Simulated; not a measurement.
# A self-consistent single point of TaN (Fm-3m, 2 atoms in the cell) with the unnamed code

Level of theory: PBE, PAW files (plane waves; the unnamed code).

Input as run:

Input for the unnamed code:
```yaml
crystal:
  lattice:
    - [0.00000000, 2.22260300, 2.22260300]
    - [2.22260300, 0.00000000, 2.22260300]
    - [2.22260300, 2.22260300, 0.00000000]
  atoms:
    - { symbol: Ta, position_ang: [2.22260300, 2.22260300, 2.22260300] }
    - { symbol: N, position_ang: [0.00000000, 0.00000000, 0.00000000] }
kpoints:
  mp_grid: { grid: [9, 9, 9] }
hamiltonian:
  xc: pbe
  pseudopotentials: { paw: { folder: ./paw }, kind: paw }
scf:
  occupations: { method: cold, width: 0.0073 Ry }
output:
  forces: true
  eigenvalues: true
  stress: true
```

Output (repeated stretches shortened):

```
WARN basis.ecutwfc = 420 eV, the default
Pseudopotentials: kind: paw
Pseudopotential: Ta, paw, valence charge 13
Pseudopotential: N, paw, valence charge 5
Crystal: 2 atoms, lattice volume = 21.959 Å³
Basis set: ecut = 420 eV, 411 PW (Γ), exchange–correlation on 48×48×48 points (8 copies of the dense FFT grid, shifted against one another)
Bands: 13, of which v1, the nominal top of the filled ones, is band 9 counted from 1 (8 counted from 0)
Symmetry: 48 space group operations
Space group: Fm-3m (ITA 225), of the structure as read, at distance tolerance 2.8e-5 Å
k-points: 35 of 729
Initial density: superposition of atomic densities (chi_scale 0.1, normalization cell, long waves kept (reshape's long-wave potential 0.00 eV rms))
Initial wavefunctions: pseudopotential atomic-orbital guess
Eigensolver: davidson
Functional: x = pbe(κ = 0.804, μ = 0.2195149727645171), c = pbe(β = 0.06672455060314922)
SCF iter   1: F=—  HF=-10319.020761 eV  |F-HF|=—  |Δ(HF+E_count)|=         —  Δρ=5.15e-2  dr2=6.18e-1  ethr=3.10e-3  ⟨swp⟩=4.9  Hψ=2159  notcnv=0
all-band conjugate gradients solve this SCF's bands
preconditioner: auto → none
SCF iter   2: F=—  HF=-10318.914277 eV  |F-HF|=—  |Δ(HF+E_count)|=   1.06e-1  S|Δr|=    0.00e0  Δρ=2.26e-2  dr2=8.59e-2  ethr=3.10e-3  ⟨swp⟩=2.0  Hψ=818  notcnv=0  defer=3
SCF iter   3: F=—  HF=-10318.906984 eV  |F-HF|=—  |Δ(HF+E_count)|=   7.29e-3  S|Δr|=    0.00e0  Δρ=3.29e-3  dr2=1.01e-3  ethr=4.77e-4  ⟨swp⟩=5.6  Hψ=3493  notcnv=0  defer=6
automatic band count: the SCF goes on with 17 bands, as 13 were too few: the levels above may hold too much charge
SCF iter   4: F=—  HF=-10318.906406 eV  |F-HF|=—  |Δ(HF+E_count)|=   5.78e-4  S|Δr|=    0.00e0  Δρ=2.35e-4  dr2=1.02e-5  ethr=5.60e-6  ⟨swp⟩=1.5  Hψ=921  notcnv=0  defer=6
SCF iter   5: F=—  HF=-10318.906402 eV  |F-HF|=—  |Δ(HF+E_count)|=   4.11e-6  S|Δr|=    0.00e0  Δρ=4.62e-5  dr2=8.08e-8  ethr=5.56e-10  ⟨swp⟩=6.3  Hψ=3016  notcnv=0
SCF iter   6: F=-10318.906402 eV  HF=-10318.906402 eV  |F-HF|=1.98e-10  |Δ(HF+E_count)|=   1.99e-7  S|Δr|=    0.00e0  Δρ=3.56e-6  dr2=1.39e-9  ethr=4.49e-10  ⟨swp⟩=3.3  Hψ=1867  notcnv=0
SCF 1 converged in 6 iterations: F = -10318.906402 eV  dr2 = 1.39e-9
SCF converged after 6 iterations
Stability not checked (fill_not_monotonic)
Free energy (F): -10318.906402 eV
Harris-Foulkes:  -10318.906402 eV  (|F-HF|=1.98e-10)
Internal energy: -10318.906578 eV  (E = F + TS)
E sigma→0 (E₀):  -10318.906461 eV
Entropy (-TS):   0.000176 eV (0.088 meV/atom)
Fermi energy:    20.738704 eV
--- Per-component energies (eV) ---
  E_band       = -58.268856
  E_kinetic    = 522.838983
  E_local      = -591.270263  (includes V_loc(G=0)·N_el)
  E_nonlocal   = 23.814787
  E_hartree    = 209.621515
  E_xc         = -381.205915
  E_vxc        = -309.817699  (∫ρ·V_xc dr)
  E_paw        = -8432.605702  (= ΣΔE_a)
  E_vpaw       = -123.079213  (= ΣTr[D̂ρ^β])
  E_aug_tail   = 0.000917  (compensation charges beyond the density's cutoff)
  E_ewald      = -1670.100901
  E_smearing   = 0.000176  (= −TS)
  E_closure    = -0.000000  (closes the sum)
  Σ components = -10318.906402   (vs F -10318.906402, Δ=0.00e0)
--- Forces (eV/Å), atoms counted from 1 ---
  atom   1  Ta     0.00000000     0.00000000     0.00000000
  atom   2  N     -0.00000000     0.00000000     0.00000000
  max |Σ_I F_I| component: 2.01e-28 eV/Å
--- Stress (GPa, compression-positive) ---
       -6.318530      -0.000000       0.000000
        0.000000      -6.318530       0.000000
       -0.000000       0.000000      -6.318530
  P = ⅓ Tr σ = -6.3185 GPa (-63.185 kbar)
  The stress holds the Pulay correction. Without it, at fixed plane waves, as pw.x and ABINIT print it: P = -6.5964 GPa
--- Band table (eV; the first three rows and the last of 35) ---
  k-point 0: bands = ["-48.6772", "-14.9137", "-14.9137", "-14.9137", "2.2621", "17.1007", "17.1007", "17.1007", "18.8415", "18.8415", "18.8415", "20.9235", "20.9235", "22.0831", "29.9875", "44.3142", "44.3142"]
  k-point 1: bands = ["-48.6716", "-15.0083", "-14.9225", "-14.9225", "2.5365", "15.8351", "16.2689", "16.2689", "19.2516", "19.2516", "19.2909", "21.9703", "21.9703", "22.9391", "30.8375", "41.1279", "42.4070"]
  k-point 2: bands = ["-48.6573", "-15.2405", "-14.9447", "-14.9447", "3.2703", "13.8367", "15.0174", "15.0174", "19.8892", "20.1858", "20.1858", "24.0436", "24.0436", "24.5793", "32.5863", "37.9224", "38.9107"]
  k-point 34: bands = ["-48.6143", "-15.4177", "-15.3232", "-15.1621", "4.1280", "13.3422", "14.2383", "14.2465", "20.0920", "21.3178", "24.1279", "24.5397", "25.6162", "30.1461", "31.5707", "32.8974", "35.6600"]
```

The run converged in 6 iterations.

The starting cell comes from a database of computed structures (which also holds hypothetical and non-ambient phases and stackings), without a prior relaxation at this level. Its lattice was rescaled by a random factor within 2.5 % of one. Spin-orbit coupling is off. Spin polarisation is off. With a pressure of about -6 GPa the cell is away from its equilibrium volume at this level. The unnamed code's pressure includes its estimate of the finite-basis (Pulay) stress.
